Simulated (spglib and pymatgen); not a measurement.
# Er4MgNi structure problem

```cif
data_Er64Mg16Ni16
_chemical_formula_sum 'Er64 Mg16 Ni16'
_space_group_name_H-M_alt 'F-43m'
_space_group_IT_number 216
_space_group_name_Hall 'F -4 2 3'
_cell_length_a 13.42141
_cell_length_b 13.42141
_cell_length_c 13.42141
_cell_angle_alpha 90.000
_cell_angle_beta 90.000
_cell_angle_gamma 90.000
loop_
_atom_site_label
_atom_site_type_symbol
_atom_site_symmetry_multiplicity
_atom_site_Wyckoff_symbol
_atom_site_fract_x
_atom_site_fract_y
_atom_site_fract_z
_atom_site_occupancy
Er1 Er 24 f 0.00000 0.00000 0.31376 1
Er2 Er 16 e 0.09577 0.09577 0.09577 1
Er3 Er 24 g 0.25000 0.25000 0.56230 1
Mg1 Mg 16 e 0.32899 0.32899 0.32899 1
Ni1 Ni 16 e 0.89181 0.89181 0.89181 1
```

### Question
Compute the powder pattern for Co Kα radiation (λ = 1.79026 Å).

### Answer
Simulated powder pattern, Co Kα, λ = 1.79026 Å (kinematic, ideal powder, no thermal factors, no anomalous dispersion; the 30 strongest lines at most, above 1 %, up to 2θ = 90°):

| 2θ (°) | I/Imax (%) | hkl |
|---|---|---|
| 13.27 | 16 | (111) |
| 15.33 | 6.8 | (200) |
| 21.75 | 2.1 | (220) |
| 25.56 | 2.0 | (311) |
| 26.72 | 2.4 | (222) |
| 30.95 | 7.0 | (400) |
| 33.80 | 58 | (331) |
| 34.71 | 3.2 | (420) |
| 38.14 | 66 | (422) |
| 40.55 | 100 | (511)+(333) |
| 44.33 | 29 | (440) |
| 46.48 | 4.1 | (531) |
| 47.18 | 4.7 | (600)+(442) |
| 49.90 | 3.8 | (620) |
| 51.87 | 5.3 | (533) |
| 55.04 | 2.1 | (444) |
| 56.89 | 11 | (551)+(711) |
| 57.49 | 5.1 | (640) |
| 61.63 | 9.4 | (553)+(731) |
| 64.49 | 2.2 | (800) |
| 66.17 | 20 | (733) |
| 66.73 | 2.5 | (644)+(820) |
| 68.93 | 58 | (822)+(660) |
| 70.56 | 14 | (555)+(751) |
| 74.83 | 1.8 | (911)+(753) |
| 79.02 | 4.8 | (931) |
| 81.61 | 2.6 | (844) |
| 83.15 | 14 | (755)+(933) |
| 85.71 | 11 | (862)+(10 2 0) |
| 87.24 | 11 | (951)+(773) |

Structure: Materials Project mp-1212947, relaxed with DFT. (spglib and pymatgen; tolerance 0.01 Å.)
